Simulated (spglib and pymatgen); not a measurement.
Film: NdPbAu, P6₃/mmc (No. 194), a = b = 4.8945 Å, c = 7.7066 Å, α = β = 90.00°, γ = 120.00°.

Substrate: Pt, Fm-3m (No. 225), a = b = c = 3.9432 Å, α = β = γ = 90.00°; face (111).

Problem. How well do low-index faces of NdPbAu match Pt (111)? Give a small common cell within about 3 % in length and 1 % in angle.

Solution. Several could match; the one computed here: lattice matching after Zur and McGill, cells up to 250 Å², about 3 % in length and 1 % in angle, strain as put on the film; geometry alone, chemistry at the interface ignored.

| film face | film meshes | substrate meshes | area (Å²) | side 1 (Å) | side 2 (Å) | angle (°) | strain 1 (%) | strain 2 (%) |
|---|---|---|---|---|---|---|---|---|
| (001) | 1 | 3 | 20.2 | 4.83 | 4.83 | 60.0 | -1.3 | -1.3 |
| (100) | 4 | 22 | 148.1 | 4.83 | 30.67 | 90.0 | -1.3 | -0.5 |
| (110) | 3 | 28 | 188.5 | 11.15 | 17.41 | 76.1 | -2.7 | -1.0 |
| (101) | 3 | 19 | 127.9 | 4.83 | 26.60 | 84.8 | -1.3 | +0.4 |

Pt: Structure: Materials Project mp-126, relaxed with DFT.

The structure is the DFT-relaxed one (GGA, GGA+U or r2SCAN) of Materials Project entry mp-1018825. Analysis: spglib and pymatgen, 0.01 Å.
